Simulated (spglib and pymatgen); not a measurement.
Film: Ba2ScCuO4, P4/mmm (No. 123), a = b = 4.1770 Å, c = 8.0789 Å, α = β = γ = 90.00°.

Substrate: InP, F-43m (No. 216), a = b = c = 5.9039 Å, α = β = γ = 90.00°; face (110).

### Question
How well do low-index faces of Ba2ScCuO4 match InP (110)? Give a small common cell within about 3 % in length and 1 % in angle.

### Answer
This is not unique; one that fits is lattice matching after Zur and McGill, cells up to 250 Å², about 3 % in length and 1 % in angle, strain as put on the film; geometry alone, chemistry at the interface ignored.

| film face | film meshes | substrate meshes | area (Å²) | side 1 (Å) | side 2 (Å) | angle (°) | strain 1 (%) | strain 2 (%) |
|---|---|---|---|---|---|---|---|---|
| (001) | 7 | 5 | 123.2 | 4.17 | 29.52 | 90.0 | -0.1 | +1.0 |
| (100) | 3 | 4 | 98.6 | 4.17 | 23.62 | 90.0 | -0.1 | -2.6 |
| (110) | 4 | 8 | 197.2 | 11.81 | 17.71 | 70.5 | -0.1 | +3.0 |
| (101) | 2 | 3 | 73.9 | 4.17 | 17.71 | 90.0 | -0.1 | -2.6 |

InP: The structure is the DFT-relaxed one (GGA, GGA+U or r2SCAN) of Materials Project entry mp-20351.

The structure is the DFT-relaxed one (GGA, GGA+U or r2SCAN) of Materials Project entry mp-1228350. Worked out with spglib and pymatgen to 0.01 Å.
